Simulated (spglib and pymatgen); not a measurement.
Space group Cmcm (No. 63); a = 5.5565 Å, b = 12.9505 Å, c = 11.0773 Å, α = β = γ = 90.00°

| atom | site | symmetry | x | y | z |
|---|---|---|---|---|---|
| Li | 4c | m2m | 0.0000 | 0.2132 | 0.7500 |
| Bi | 4c | m2m | 0.0000 | 0.1518 | 0.2500 |
| Bi | 8f | m.. | 0.0000 | 0.3386 | 0.0057 |
| Br | 4c | m2m | 0.0000 | 0.5095 | 0.2500 |
| Br | 4a | 2/m.. | 0.0000 | 0.0000 | 0.0000 |
| O | 16h | 1 | 0.2464 | 0.2429 | 0.1235 |

Q: Do the factor-group analysis of the Γ-point phonons.

A: Point group mmm, 20 atoms in the primitive cell, 60 modes. Γ = 8Ag + 7B1g + 4B2g + 8B3g + 5Au + 10B1u + 10B2u + 8B3u. Acoustic: B1u + B2u + B3u. IR active: 9B1u + 9B2u + 7B3u. Raman active: 8Ag + 7B1g + 4B2g + 8B3g. Silent: 5Au. (Labels as in phonopy's character tables, standard setting.)

Structure: Materials Project mp-768150, relaxed with DFT. By spglib and pymatgen, symprec 0.01 Å.
